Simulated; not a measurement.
Input (B3LYP-D3(BJ)/def2-TZVP):

Input for the program:
```yaml
crystal:
  periodic: [false, false, false]
  atoms:
    - {symbol: W, position_ang: [-0.17478127, -0.14814871, -0.02439971]}
    - {symbol: O, position_ang: [-1.41978018, -1.23853586, -0.21756387]}
    - {symbol: Cl, position_ang: [-0.19225685, 1.92556078, -0.68798023]}
    - {symbol: Cl, position_ang: [1.71079379, -0.52037291, 0.99518775]}
basis:
  gaussian:
    orbitals: def2-TZVP
hamiltonian:
  xc: b3lyp
  dispersion: d3bj
magnetization: {spin_polarized: true, initial_magnetization: 2}
relax: {f_tol: 0.002, max_steps: 150}
```

Output:

```
Functional definition: B3LYP
integrals: 0.07 GiB planned
1070 factors; their error is unknown
mean field: 0.90 GiB planned
mean field evaluation 1: about -28916.4642 eV, gradient 4.8e1 eV
mean field evaluation 2: about -28790.9915 eV, gradient 1.6e2 eV
mean field evaluation 4: about -28924.0132 eV, gradient 8.5e0 eV
mean field evaluation 8: about -28924.3590 eV, gradient 1.2e-1 eV
mean field evaluation 16: about -28924.4354 eV, gradient 1.6e-3 eV
mean field -28924.43536582 eV, -1062.9533940076 hartree, gradient 7.5e-5 eV, S^2 2.010028; 0 other end points of the search recorded, 0 dependent functions left out
the calculation of the forces begins
reference -28924.43561153 eV, -1062.9534030373 hartree; 29, 27 occupied and 116, 118 virtual orbitals, 1070 factors
relax step   1: F+E_penalty+E_count = -28924.68657125 eV  Δ(F+E_penalty+E_count) = +0.000e0 eV  max|allowed force component| = 2.394e0 eV/Å  Δτ_max = 0.0000 Å  (34 SCF iters, accepted)
these checks for a lower state are left out or cut short: starts, cluster_reference, orbital_swaps, neighbouring_geometries, increment
integrals: 0.07 GiB planned
1070 factors; their error is unknown
mean field: 0.89 GiB planned
mean field -28924.79359244 eV, -1062.9665585928 hartree, gradient 1.1e-5 eV, S^2 2.013439; 0 other end points of the search recorded, 0 dependent functions left out
the calculation of the forces begins
reference -28924.79384210 eV, -1062.9665677678 hartree; 29, 27 occupied and 116, 118 virtual orbitals, 1070 factors
relax step   2: F+E_penalty+E_count = -28925.03092191 eV  Δ(F+E_penalty+E_count) = -3.444e-1 eV  max|allowed force component| = 4.526e-1 eV/Å  Δτ_max = 0.1917 Å  (44 SCF iters, accepted)
these checks for a lower state are left out or cut short: starts, cluster_reference, orbital_swaps, neighbouring_geometries, increment
integrals: 0.07 GiB planned
1070 factors; their error is unknown
mean field: 0.89 GiB planned
mean field evaluation 32: about -28924.8241 eV, gradient 7.5e-2 eV
mean field -28924.82407606 eV, -1062.9676788453 hartree, gradient 1.4e-5 eV, S^2 2.012787; 0 other end points of the search recorded, 0 dependent functions left out
the calculation of the forces begins
reference -28924.82432526 eV, -1062.9676880033 hartree; 29, 27 occupied and 116, 118 virtual orbitals, 1070 factors
relax step   3: F+E_penalty+E_count = -28925.06156600 eV  Δ(F+E_penalty+E_count) = -3.064e-2 eV  max|allowed force component| = 1.708e-1 eV/Å  Δτ_max = 0.0675 Å  (43 SCF iters, accepted)
these checks for a lower state are left out or cut short: starts, cluster_reference, orbital_swaps, neighbouring_geometries, increment
integrals: 0.07 GiB planned
1070 factors; their error is unknown
mean field: 0.89 GiB planned
mean field -28924.82473550 eV, -1062.9677030791 hartree, gradient 1.4e-5 eV, S^2 2.012541; 0 other end points of the search recorded, 0 dependent functions left out
the calculation of the forces begins
reference -28924.82498461 eV, -1062.9677122337 hartree; 29, 27 occupied and 116, 118 virtual orbitals, 1070 factors
relax step   4: F+E_penalty+E_count = -28925.06243714 eV  Δ(F+E_penalty+E_count) = -8.711e-4 eV  max|allowed force component| = 2.227e-2 eV/Å  Δτ_max = 0.0088 Å  (37 SCF iters, accepted)
these checks for a lower state are left out or cut short: starts, cluster_reference, orbital_swaps, neighbouring_geometries, increment
integrals: 0.07 GiB planned
1070 factors; their error is unknown
mean field: 0.89 GiB planned
mean field -28924.82478343 eV, -1062.9677048407 hartree, gradient 1.3e-5 eV, S^2 2.012520; 0 other end points of the search recorded, 0 dependent functions left out
the calculation of the forces begins
reference -28924.82503255 eV, -1062.9677139956 hartree; 29, 27 occupied and 116, 118 virtual orbitals, 1070 factors
relax step   5: F+E_penalty+E_count = -28925.06245004 eV  Δ(F+E_penalty+E_count) = -1.290e-5 eV  max|allowed force component| = 8.959e-4 eV/Å  Δτ_max = 0.0012 Å  (41 SCF iters, accepted)
integrals: 0.07 GiB planned
1070 factors; their error is unknown
mean field: 0.89 GiB planned
mean field evaluation 64: about -28924.8248 eV, gradient 1.5e-2 eV
mean field -28924.82478343 eV, -1062.9677048407 hartree, gradient 1.4e-5 eV, S^2 2.012520; 1 other end points of the search recorded, 0 dependent functions left out
the calculation of the forces begins
reference -28924.82503255 eV, -1062.9677139956 hartree; 29, 27 occupied and 116, 118 virtual orbitals, 1070 factors
Total energy: -28925.06269916 eV, -1062.9764480825 hartree
Atom 0 at    -0.121036    -0.086444    -0.000978 Å, force    -0.000553    -0.000819    -0.000357 eV/Å
Atom 1 at    -1.369665    -1.202341    -0.214066 Å, force     0.000436     0.000602     0.000152 eV/Å
Atom 2 at    -0.368951     2.040050    -0.812812 Å, force    -0.000615     0.000896    -0.000467 eV/Å
Atom 3 at     1.783627    -0.732761     1.093101 Å, force     0.000731    -0.000679     0.000672 eV/Å
Dipole moment:     0.110436     0.098769     0.018928 e Å
```

The spin state was set by rule; other spins were not relaxed.
